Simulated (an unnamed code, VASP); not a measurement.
# BAs in two plane-wave programs, part 2 of 2

Wanted: the spread between two codes on one cell, functional and k mesh.

VASP 6.6.1 and the unnamed code.

So far: The structure; VASP: relaxation of cell and atoms, r2SCAN with rVV10.

**3. The unnamed code: relaxation of cell and atoms, r2SCAN with rVV10**

Level of this step: the unnamed code beside VASP: Kohn-Sham DFT, plane waves, r2SCAN with rVV10 (unnamed code).

The unnamed code runs on its default PAW (the set named soft_2) files.

The same cell, functional, mesh and smearing now go to the unnamed code, which takes its cutoff from its data sets.

The input, input.yaml:

```yaml
crystal:
  lattice:
    - [0.0, 2.3885, 2.3885]
    - [2.3885, 0.0, 2.3885]
    - [2.3885, 2.3885, 0.0]
  atoms:
    - { symbol: B, position: [0.0, 0.0, 0.0] }
    - { symbol: As, position: [0.25, 0.25, 0.25] }
hamiltonian:
  xc: r2scan
  pseudopotentials: { kind: paw }
  dispersion: rvv10
kpoints:
  mp_grid: { grid: [7, 7, 7] }
scf:
  occupations: { method: gaussian, width: 0.05 }
relax:
  f_tol: 0.01
  max_steps: 60
  cell: { stress_tol: 0.05 }
output:
  forces: true
  stress: true
```

Launch:

```
$ dft run input.yaml --threads 4 --pin off --max-ram 9216MiB --backend cpu --events-out ev --progress --plain --runs-dir out
```

Numbers of over 12 decimals in the logs are rounded to 6 here.

Log:

```text
Engine: dft, x86_64-unknown-linux-gnu
Pseudopotentials: kind: paw
Pseudopotential: B, paw, valence charge 3, recommended cutoff 500 eV (meta_gga), B.paw
Pseudopotential: As, paw, valence charge 15, recommended cutoff 500 eV (meta_gga), As.paw
Functional definition: r2SCAN+rVV10
  parameter k0 = 0.174
  parameter k1 = 0.065
  parameter a1 = 4.9479
  exchange = r2scan_x(k0 = k0, k1 = k1, a1 = a1)
  correlation = r2scan_c + rvv10(11.95, 0.0093)
Crystal: 2 atoms, lattice volume = 27.252 Å³
Basis set: ecut = 500 eV, 701 PW (Γ), exchange–correlation on 120×120×120 points (64 copies of the dense FFT grid, shifted against one another)
Bands: 13, of which v1, the nominal top of the filled ones, is band 9 counted from 1 (8 counted from 0)
Symmetry: 24 space group operations
Space group: F-43m (ITA 216), of the structure as read, at distance tolerance 3.0e-5 Å
k-points: 20 of 343 (time reversal used)
Non-local potential: B, projectors of the file, l = 0: 2, l = 1: 2, l = 2: 1
Non-local potential: As, projectors of the file, l = 0: 2, l = 1: 2, l = 2: 3, l = 3: 1
PAW form: soft (Blöchl's): semilocal exchange-correlation on the pseudo side does not see the compensation charge
rVV10 density: all electrons in the spheres
PAW frozen core: B, regenerated for the run's functional (the file was generated under x = pbe(κ = 0.804, μ = 0.219515), c = pbe(β = 0.066725))
PAW frozen core: As, regenerated for the run's functional (the file was generated under x = pbe(κ = 0.804, μ = 0.219515), c = pbe(β = 0.066725))
PAW one-centre angular grid: B, 302 points (default); XC on 160 Gauss nodes
PAW one-centre angular grid: As, 590 points (default); XC on 160 Gauss nodes
Initial density: superposition of atomic densities (neutral atoms: chi_scale 0, normalization atom), corrected by the library's trained network
Initial wavefunctions: pseudopotential atomic-orbital guess
Functional: x = r2scan, c = r2scan + rvv10(b = 11.95, C = 0.0093); τ floored in thin density (d = 2e-4 eV/Å³)
SCF iter   1: F=—  HF=-5019.974698 eV  |F-HF|=—  |Δ(HF+E_count)|=         —  Δρ=6.02e-3  dr2=1.11e-2  dr2_τ=9.49e-2  ethr=1.77e-3  ⟨swp⟩=5.7  Hψ=1524  notcnv=0
preconditioner: auto → none  [insulator: Δε(μ)=1.320 eV  Ē_g=13.174 eV  σ=0.050 eV  W_gap=1.00  n_scr=8 (ndim 8)  ℏωp=20.1 eV  f_vac=0.000  D(μ)=0.00/eV (n_scr^D=0)  ε∞_Penn≈3.3]
SCF iter   2: F=—  HF=-5019.999059 eV  |F-HF|=—  |Δ(HF+E_count)|=   2.44e-2  Δρ=2.43e-3  dr2=8.50e-4  dr2_τ=1.23e-4  ethr=6.14e-5  ⟨swp⟩=2.0  Hψ=680  notcnv=0
SCF iter   3: F=—  HF=-5019.999108 eV  |F-HF|=—  |Δ(HF+E_count)|=   4.86e-5  Δρ=1.30e-3  dr2=2.01e-4  dr2_τ=3.95e-6  ethr=4.72e-6  ⟨swp⟩=2.0  Hψ=440  notcnv=0
SCF iter   4: F=—  HF=-5019.999159 eV  |F-HF|=—  |Δ(HF+E_count)|=   5.09e-5  Δρ=1.45e-4  dr2=2.62e-6  dr2_τ=1.11e-7  ethr=1.12e-6  ⟨swp⟩=1.0  Hψ=260  notcnv=0
SCF iter   5: F=—  HF=-5019.999158 eV  |F-HF|=—  |Δ(HF+E_count)|=   8.30e-7  Δρ=1.83e-5  dr2=5.26e-8  dr2_τ=1.97e-9  ethr=1.46e-8  ⟨swp⟩=2.2  Hψ=441  notcnv=0
SCF iter   6: F=-5019.999158 eV  HF=-5019.999158 eV  |F-HF|=9.46e-11  |Δ(HF+E_count)|=   1.68e-8  Δρ=3.15e-6  dr2=1.16e-9  dr2_τ=5.07e-11  ethr=2.92e-10  ⟨swp⟩=2.5  Hψ=856  notcnv=0
SCF 1 converged in 6 iterations: F = -5019.999158 eV  dr2 = 1.16e-9
  greatest PAW one-centre occupation: 0.999 electrons in one spin orbital (limit 2), on the As atom at site 1 (counted from 0), in its partial waves of l = 2
relax step   1: F+E_penalty+E_count = -5019.99915811 eV  Δ(F+E_penalty+E_count) = +0.000e0 eV  max|allowed force component| = 2.382e-16 eV/Å  Δτ_max = 0.0000 Å  P = -0.209 GPa  Ω = 27.252 Å³  (6 SCF iters, dr2 threshold 1.00e-7 eV, accepted)
[...]
relax step   2: F+E_penalty+E_count = -5019.99918650 eV  Δ(F+E_penalty+E_count) = -2.839e-5 eV  max|allowed force component| = 7.112e-17 eV/Å  Δτ_max = 0.0000 Å  P = -0.052 GPa  Ω = 27.223 Å³  energy of the carried Pulay correction = +4.140e-6 eV  (3 SCF iters, dr2 threshold 1.09e-7 eV, accepted)
[...]
relax step   3: F+E_penalty+E_count = -5019.99918948 eV  Δ(F+E_penalty+E_count) = -2.980e-6 eV  max|allowed force component| = 7.459e-17 eV/Å  Δτ_max = 0.0000 Å  P = +0.001 GPa  Ω = 27.213 Å³  energy of the carried Pulay correction = +5.519e-6 eV  (4 SCF iters, dr2 threshold 6.81e-9 eV, accepted)
[...]
relax step   4: F+E_penalty+E_count = -5019.99917810 eV  Δ(F+E_penalty+E_count) = +1.138e-5 eV  max|allowed force component| = 8.384e-17 eV/Å  Δτ_max = 0.0000 Å  P = +0.000 GPa  Ω = 27.213 Å³  stress off target by 4.06e-4 GPa  SCF on the basis re-selected at this cell (its energy is not comparable with the rows above)  (4 SCF iters)
basis re-selected at this cell: Δ(F+E_penalty+E_count) = +1.138e-5 eV, ΔP = -0.000 GPa vs the last step (what re-selecting the basis moved, of the pressure what is left beyond the Pulay correction that the steps carried, after the strain that the cell walked since its last selection, with what the two solves' SCF thresholds leave and, on support functions, any second-order correction that the steps lacked; it is no m [...]
SCF converged after 4 iterations
Free energy (F): -5019.999178 eV
Harris-Foulkes:  -5019.999178 eV  (|F-HF|=4.55e-12)
Internal energy: -5019.999178 eV  (E = F + TS)
E sigma→0 (E₀):  -5019.999178 eV
Fermi energy:    11.736705 eV
--- Per-component energies (eV) ---
  E_band       = -222.240114
  E_kinetic    = 151.584506
  E_local      = -1692.715685  (includes V_loc(G=0)·N_el)
  E_nonlocal   = -657.618852
  E_hartree    = 940.358644
  E_xc         = -104.320246
  E_vxc        = -125.275541  (∫ρ·V_xc dr)
  E_paw        = -1929.196679  (= ΣΔE_a)
  E_vpaw       = 214.820816  (= ΣTr[D̂ρ^β])
  E_aug_tail   = -0.000004  (compensation charges beyond the density's cutoff)
  E_vtau       = 6.247353  (kinetic-family band-sum trace: ∫τ·v_τ [+ j·A + Jᵃ·Aᵃ] dr)
  E_ewald      = -1726.615012
  E_core_change = -1.475850  (= ΣΔE_core)
  E_smearing   = -0.000000  (= −TS)
  E_closure    = 0.000000  (closes the sum)
  Σ components = -5019.999178   (vs F -5019.999178, Δ=0.00e0)
--- Forces (eV/Å), atoms counted from 1 ---
  atom   1  B     -0.00000000    -0.00000000    -0.00000000
  atom   2  As    -0.00000000    -0.00000000    -0.00000000
  max |Σ_I F_I| component: 2.02e-16 eV/Å
--- Stress (GPa, compression-positive) ---
        0.000406       0.000000       0.000000
        0.000000       0.000406       0.000000
        0.000000       0.000000       0.000406
  P = ⅓ Tr σ = 0.0004 GPa (0.004 kbar)
--- Relaxed structure (3 steps of the walk, 3 accepted, 1 SCFs on fresh bases) ---
  F+E_penalty+E_count = -5019.99917810 eV   max|allowed force component| = 8.384e-17 eV/Å   (the final SCF, on the basis selected at the relaxed cell)
  cell:  # Å, volume = 27.2127 Å³
    - [0, 2.387338, 2.387338]
    - [2.387338, 0, 2.387338]
    - [2.387338, 2.387338, 0]
  atoms:
    - { symbol: B, position: [0, 0, 0] }
    - { symbol: As, position: [0.250000, 0.250000, 0.250000] }
```

Run time: 4.9 s. Hardware: 4 threads of Intel Xeon Platinum 8175M at 2.50GHz (Skylake/Cascade Lake), shared host; peak memory 0.52 GiB.

**4. Differences**

Known differences besides the PAW data sets themselves: VASP keeps PBE cores, the unnamed code makes them for the functional; both relaxations stop at a tolerance, which leaves soft axes loose, and VASP keeps its plane-wave basis; the data sets hold 18 valence electrons in the unnamed code (default PAW (the set named soft_2) files) and 8 in VASP; the cutoff is 500 eV in the unnamed code and 420 eV in VASP; the unnamed code adds a Pulay correction to the stress that steers its cell, VASP none. Total energies have different zeros and are not compared.

Compared:

```tsv
quantity	unnamed code	VASP	difference
volume (Å³)	27.21	27.30	-0.31 %
edge a after relaxation, in the typed setting (Å)	3.376	3.380	-0.10 %
```

The walks stopped with 0.00 GPa left in the unnamed code and 0.01 GPa in VASP; each walk ends within a tolerance, so the volume difference is uncertain by about these residues over the bulk modulus, most in soft cells.

**5. Summary of results**

```yaml
difference_in_volume_relaxation_of_cell_and_atoms_r2scan_with_rvv10: -0.31 %
```

The difference in volume is -0.31 % (relaxation of cell and atoms, r2SCAN with rVV10), within the 1.2 % picked in this series as the mark of a large difference, as far as the stopping tolerances let one tell. Differences of this kind measure data sets and numerical settings, not the functional's error against experiment.

[Lines on the potential files, build, host, timing and source positions are cut from VASP's logs without a mark.]

[Logs are printed without paths, hosts, clocks, repeated set-up lines and the standing remarks that a program may print on its own settings, such as how far it seeks lower states.]

[Hosts, paths, dates, database ids (printed as entryN), source tags and the programs' standing remarks are cut or masked in the printed files.]
